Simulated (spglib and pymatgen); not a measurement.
```cif
data_Bi4Ho20Pt8
_chemical_formula_sum 'Ho20 Bi4 Pt8'
_space_group_name_H-M_alt 'I4/mcm'
_space_group_IT_number 140
_space_group_name_Hall '-I 4 2c'
_cell_length_a 7.74252
_cell_length_b 7.74252
_cell_length_c 13.68757
_cell_angle_alpha 90.000
_cell_angle_beta 90.000
_cell_angle_gamma 90.000
loop_
_atom_site_label
_atom_site_type_symbol
_atom_site_symmetry_multiplicity
_atom_site_Wyckoff_symbol
_atom_site_fract_x
_atom_site_fract_y
_atom_site_fract_z
_atom_site_occupancy
Ho1 Ho 4 c 0.00000 0.00000 0.00000 1
Ho2 Ho 16 l 0.34457 0.15543 0.13544 1
Bi1 Bi 4 a 0.00000 0.00000 0.25000 1
Pt1 Pt 8 h 0.13974 0.36026 0.00000 1
```

Q: What layers does a cut along (110) meet, and what is the surface unit cell?

A: Surface mesh 8.764 Å × 8.764 Å, angle 102.7°, area 74.94 Å². The stacking repeats (up to a lateral shift) every 5.475 Å. Layers (atoms within 0.1 Å grouped), per mesh:

| layer | height (Å) | atoms | gap to next (Å) |
|---|---|---|---|
| 1 | 0.00 | Ho4 Pt2 | 1.53 |
| 2 | 1.53 | Pt | 0.17 |
| 3 | 1.70 | Ho2 | 1.04 |
| 4 | 2.74 | Bi2 Ho2 | 1.04 |
| 5 | 3.77 | Ho2 | 0.17 |
| 6 | 3.94 | Pt | 1.53 |

Coordinates from mp-1212213 of the Materials Project (computed, not measured). (spglib and pymatgen; tolerance 0.01 Å.)
